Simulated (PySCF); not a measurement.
Gas-phase reaction: 3 HBr + BHCl2 + 2 Cl → BBr3 + 4 HCl

Method: PySCF energies plus ideal-gas RRHO corrections (1 bar). † marks an energy on the PBE0/def2-TZVP geometry and frequencies; other levels use their own. MP2 and CCSD(T) freeze the core. Open shells (unrestricted): Cl (multiplicity 2, electronic degeneracy 6); the rest are closed-shell singlets. Spin-orbit splitting is ignored; it lowers the true energy and changes the entropy of Cl. Br: all electrons, no relativistic terms. MP2 isn't extrapolated to the basis-set limit; its ΔH°(298 K) is -421.0 kJ in def2-SVP and -487.2 kJ in def2-TZVPP. CCSD(T) isn't extrapolated to the basis-set limit; its ΔH°(298 K) is -388.4 kJ in def2-SVP and -445.6 kJ in def2-TZVPP. The harmonic model lacks anharmonicity and excited electronic states, which grow with temperature; levels with a mode under 35 cm⁻¹ are left out.

```csv
level,"ΔE electronic, kJ","ΔH°(298 K), kJ","ΔS°(298 K), J/K","ΔG°(2500 K), kJ"
CCSD(T)/def2-SVP†,-389,-388,-129,-64
HF/def2-TZVP†,-274,-274,-129,51
M06-2X/def2-TZVP†,-450,-449,-129,-125
MP2/def2-TZVPP†,-488,-487,-129,-163
PBE/def2-TZVP†,-469,-468,-129,-144
PBE0/def2-SVP†,-435,-434,-129,-109
PBE0/def2-TZVP,-454,-453,-129,-128
LDA/def2-TZVP†,-553,-552,-129,-228
```
ΔH° is lowest at LDA/def2-TZVP† and highest at HF/def2-TZVP†. No reference value is set beside these.
